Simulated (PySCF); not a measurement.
Gas-phase reaction: SiF2(OH)2 ⇌ H2SiO + O + 2 F

Method: PySCF energies plus ideal-gas RRHO corrections (1 bar). † marks an energy on the PBE0/def2-TZVP geometry and frequencies; other levels use their own. CCSD(T) freezes the core. 6-31G* has spherical d functions here. Open shells (unrestricted): O (multiplicity 3, electronic degeneracy 9), F (multiplicity 2, electronic degeneracy 6); the rest are closed-shell singlets. Spin-orbit splitting is ignored; it lowers the true energy and changes the entropy of O, F. B3LYP is the form with VWN-RPA correlation. No R ln 2 is added for the mirror-image form of SiF2(OH)2. SiF2(OH)2, H2SiO: computed as isolated molecules; such fragments, hydroxides, amides, oligomers or adducts are transient or little studied in the gas. CCSD(T) isn't extrapolated to the basis-set limit; its ΔH°(298 K) is 1609.4 kJ in def2-SVP and 1734.8 kJ in def2-TZVPP. The harmonic model lacks anharmonicity and excited electronic states, which grow with temperature; levels with a mode under 35 cm⁻¹ are left out. Internal rotation in SiF2(OH)2 is treated as a harmonic vibration of one conformer, which makes the entropy rough. Warning, large T1 diagnostic: H2SiO (CCSD(T)/def2-SVP†).

ΔH° and ΔS° at 298 K: B3LYP/6-31G* 1674 kJ, 391 J/K; B3LYP/def2-TZVP† 1718 kJ, 393 J/K; CCSD(T)/def2-SVP† 1609 kJ, 393 J/K.

Q: With the heat capacities included, give log10 K (1 bar) at 500, 800, 1000, 1400, 2500 K from B3LYP/6-31G*, B3LYP/def2-TZVP†, CCSD(T)/def2-SVP†.

A: 
```
T (K)  B3LYP/6-31G*  B3LYP/def2-TZVP†  CCSD(T)/def2-SVP†
-----  ------------  ----------------  -----------------
500          -154.4            -158.9             -147.6
800           -88.8             -91.6              -84.5
1000          -67.0             -69.2              -63.5
1400          -42.0             -43.6              -39.5
2500          -14.6             -15.4              -13.2
```
